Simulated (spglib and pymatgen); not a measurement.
```cif
data_H8Al8Ge4O24
_chemical_formula_sum 'Al8 Ge4 H8 O24'
_space_group_name_H-M_alt 'C2/c'
_space_group_IT_number 15
_space_group_name_Hall '-C 2yc'
_cell_length_a 5.41025
_cell_length_b 8.44840
_cell_length_c 9.06175
_cell_angle_alpha 90.000
_cell_angle_beta 102.927
_cell_angle_gamma 90.000
loop_
_atom_site_label
_atom_site_type_symbol
_atom_site_symmetry_multiplicity
_atom_site_Wyckoff_symbol
_atom_site_fract_x
_atom_site_fract_y
_atom_site_fract_z
_atom_site_occupancy
Al1 Al 8 f 0.42460 0.13310 0.08556 1
Ge1 Ge 4 e 0.00000 0.27602 0.25000 1
H1 H 8 f 0.05126 0.08663 0.56761 1
O1 O 8 f 0.07277 0.40653 0.41101 1
O2 O 8 f 0.27133 0.15254 0.26052 1
O3 O 8 f 0.39917 0.34906 0.04357 1
```

### Question
List the strongest reflections for neutron radiation (λ = 1.5401 Å).

### Answer
Simulated powder pattern, neutron, λ = 1.5401 Å (kinematic, ideal powder, no thermal factors, coherent scattering alone; the 30 strongest lines at most, above 1 %, up to 2θ = 90°):

| 2θ (°) | d (Å) | I/Imax (%) | hkl |
|---|---|---|---|
| 19.82 | 4.473 | 100 | (110) |
| 21.01 | 4.224 | 42 | (020) |
| 23.92 | 3.716 | 44 | (111) |
| 33.06 | 2.706 | 30 | (-1 1 3) |
| 37.18 | 2.415 | 23 | (023) |
| 39.60 | 2.273 | 97 | (-2 2 1) |
| 42.76 | 2.112 | 24 | (040) |
| 43.70 | 2.069 | 39 | (202) |
| 45.16 | 2.006 | 22 | (-1 3 3) |
| 46.35 | 1.957 | 19 | (024) |
| 47.37 | 1.917 | 46 | (-2 0 4) |
| 50.45 | 1.807 | 35 | (133) |
| 56.10 | 1.638 | 25 | (223) |
| 56.62 | 1.624 | 37 | (311) |
| 57.44 | 1.602 | 31 | (-1 5 1) |
| 62.72 | 1.480 | 23 | (152) |
| 62.80 | 1.478 | 67 | (242) |
| 63.08 | 1.472 | 26 | (006) |
| 65.71 | 1.420 | 74 | (-2 4 4) |
| 69.64 | 1.349 | 69 | (-4 0 2) |
| 71.03 | 1.326 | 34 | (116) |
| 72.70 | 1.299 | 31 | (-2 4 5) |
| 77.53 | 1.230 | 21 | (-2 6 2) |
| 78.92 | 1.212 | 21 | (136) |
| 79.03 | 1.210 | 24 | (421) |
| 79.78 | 1.201 | 19 | (-2 2 7) |
| 81.77 | 1.176 | 16 | (170) |
| 83.98 | 1.151 | 26 | (155) |
| 84.32 | 1.147 | 21 | (-4 2 5) |
| 85.29 | 1.137 | 35 | (-4 4 2)+(-4 4 1) |

Structure: Materials Project mp-643346, relaxed with DFT. (spglib and pymatgen; tolerance 0.01 Å.)
